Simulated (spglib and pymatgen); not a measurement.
Film: BiSeBr, Pnma (No. 62), a = 8.5627 Å, b = 4.1669 Å, c = 11.0165 Å, α = β = γ = 90.00°.

Substrate: CaF2, Fm-3m (No. 225), a = b = c = 5.5160 Å, α = β = γ = 90.00°; face (110).

Problem. Find a small coincidence cell for low-index faces of BiSeBr on CaF2 (110), and its misfit.

Solution. One answer among several that fit: lattice matching after Zur and McGill, cells up to 250 Å², about 3 % in length and 1 % in angle, strain as put on the film; geometry alone, chemistry at the interface ignored.

```json
[
 {"film face": "(100)", "film meshes": "none", "substrate meshes": "–", "area (Å²)": "–", "side 1 (Å)": "–", "side 2 (Å)": "–", "angle (°)": "–", "strain 1 (%)": "–", "strain 2 (%)": "–"},
 {"film face": "(010)", "film meshes": "none", "substrate meshes": "–", "area (Å²)": "–", "side 1 (Å)": "–", "side 2 (Å)": "–", "angle (°)": "–", "strain 1 (%)": "–", "strain 2 (%)": "–"},
 {"film face": "(001)", "film meshes": "none", "substrate meshes": "–", "area (Å²)": "–", "side 1 (Å)": "–", "side 2 (Å)": "–", "angle (°)": "–", "strain 1 (%)": "–", "strain 2 (%)": "–"},
 {"film face": "(110)", "film meshes": "2", "substrate meshes": "10", "area (Å²)": "215.2", "side 1 (Å)": "11.03", "side 2 (Å)": "19.50", "angle (°)": "90.0", "strain 1 (%)": "+0.1", "strain 2 (%)": "+2.4"}
]
```

CaF2: Coordinates from mp-2741 of the Materials Project (computed, not measured).

The structure is the DFT-relaxed one (GGA, GGA+U or r2SCAN) of Materials Project entry mp-569707. (spglib and pymatgen; tolerance 0.01 Å.)
